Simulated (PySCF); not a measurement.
Gas-phase reaction: 6 H + 3 BF = B2H6 + BF3

Computed with PySCF (xtb for GFN2) and rigid-rotor harmonic-oscillator thermochemistry at 1 bar. † marks an energy on the PBE0/def2-TZVP geometry and frequencies; other levels use their own. CCSD(T) freezes the core. 6-31G* has spherical d functions here. Open shells (unrestricted): H (multiplicity 2); the rest are closed-shell singlets. GFN2 has no spin-polarisation term. CCSD(T) isn't extrapolated to the basis-set limit; its ΔH°(298 K) is -2007.1 kJ in def2-SVP and -2050.3 kJ in def2-TZVPP. The harmonic model lacks anharmonicity and excited electronic states, which grow with temperature; levels with a mode under 35 cm⁻¹ are left out.

```json
[
 {"level": "CCSD(T)/def2-TZVPP†", "ΔE electronic, kJ": "-2183", "ΔH°(298 K), kJ": "-2050", "ΔS°(298 K), J/K": "-802", "ΔG°(2500 K), kJ": "112"},
 {"level": "GFN2-xTB", "ΔE electronic, kJ": "-2692", "ΔH°(298 K), kJ": "-2576", "ΔS°(298 K), J/K": "-798", "ΔG°(2500 K), kJ": "-449"},
 {"level": "HF/6-31G*", "ΔE electronic, kJ": "-1860", "ΔH°(298 K), kJ": "-1717", "ΔS°(298 K), J/K": "-806", "ΔG°(2500 K), kJ": "470"},
 {"level": "M06-2X/def2-TZVP†", "ΔE electronic, kJ": "-2228", "ΔH°(298 K), kJ": "-2095", "ΔS°(298 K), J/K": "-802", "ΔG°(2500 K), kJ": "67"},
 {"level": "PBE/def2-SVP", "ΔE electronic, kJ": "-2229", "ΔH°(298 K), kJ": "-2102", "ΔS°(298 K), J/K": "-800", "ΔG°(2500 K), kJ": "44"},
 {"level": "PBE0/def2-TZVP", "ΔE electronic, kJ": "-2239", "ΔH°(298 K), kJ": "-2106", "ΔS°(298 K), J/K": "-802", "ΔG°(2500 K), kJ": "56"},
 {"level": "r2SCAN/def2-TZVP†", "ΔE electronic, kJ": "-2273", "ΔH°(298 K), kJ": "-2141", "ΔS°(298 K), J/K": "-802", "ΔG°(2500 K), kJ": "21"},
 {"level": "LDA/def2-TZVP†", "ΔE electronic, kJ": "-2474", "ΔH°(298 K), kJ": "-2341", "ΔS°(298 K), J/K": "-802", "ΔG°(2500 K), kJ": "-179"}
]
```
ΔH° is lowest at GFN2-xTB and highest at HF/6-31G*. No reference value is set beside these.
